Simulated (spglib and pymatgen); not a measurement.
## Dy3Co11B4: a form to analyse

Space group P6/mmm (No. 191); a = b = 5.0248 Å, c = 9.7557 Å, α = β = 90.00°, γ = 120.00°

```tsv
atom	site	symmetry	x	y	z
Dy	2e	6mm	0.0000	0.0000	0.3416
Dy	1a	6/mmm	0.0000	0.0000	0.0000
Co	3g	mmm	0.5000	0.5000	0.5000
Co	6i	2mm	0.5000	0.5000	0.2025
Co	2c	-6m2	0.3333	0.6667	0.0000
B	4h	3m.	0.3333	0.6667	0.3497
```

Q: Compute the powder pattern for Cu Kα radiation (λ = 1.54184 Å).

A: Simulated powder pattern, Cu Kα, λ = 1.54184 Å (kinematic, ideal powder, no thermal factors, no anomalous dispersion; the 30 strongest lines at most, above 1 %, up to 2θ = 90°):

```tsv
2θ (°)	d (Å)	I/Imax (%)	hkl
20.41	4.352	24	(1 0 -1 0)
27.43	3.252	2.3	(0003)
34.43	2.605	100	(1 0 -1 3)
35.74	2.512	30	(1 1 -2 0)
36.85	2.439	5.9	(0004)
36.95	2.433	3.5	(1 1 -2 1)
40.38	2.234	6.9	(1 1 -2 2)
41.50	2.176	88	(2 0 -2 0)
42.49	2.128	7.8	(1 0 -1 4)
42.57	2.124	3.6	(2 0 -2 1)
45.63	1.988	89	(1 1 -2 3)
45.66	1.987	3.1	(2 0 -2 2)
46.55	1.951	3.3	(0005)
55.90	1.645	4.4	(2 1 -3 0)
56.61	1.626	9.5	(0006)
56.69	1.624	3.2	(2 0 -2 4)
60.82	1.523	6.1	(1 0 -1 6)
63.37	1.468	34	(2 1 -3 3)
64.11	1.453	1.9	(2 0 -2 5)
64.21	1.451	5.3	(3 0 -3 0)
68.77	1.365	12	(1 1 -2 6)
68.85	1.364	3.4	(2 1 -3 4)
71.17	1.325	23	(3 0 -3 3)
72.58	1.302	15	(2 0 -2 6)
75.71	1.256	21	(2 2 -4 0)
79.40	1.207	1.8	(3 1 -4 0)
82.13	1.174	9.2	(2 0 -2 7)
83.63	1.156	5.3	(2 1 -3 6)
85.89	1.132	15	(3 1 -4 3)
87.31	1.117	2.4	(2 2 -4 4)
```

The structure is the DFT-relaxed one (GGA, GGA+U or r2SCAN) of Materials Project entry mp-30907. Worked out with spglib and pymatgen to 0.01 Å.
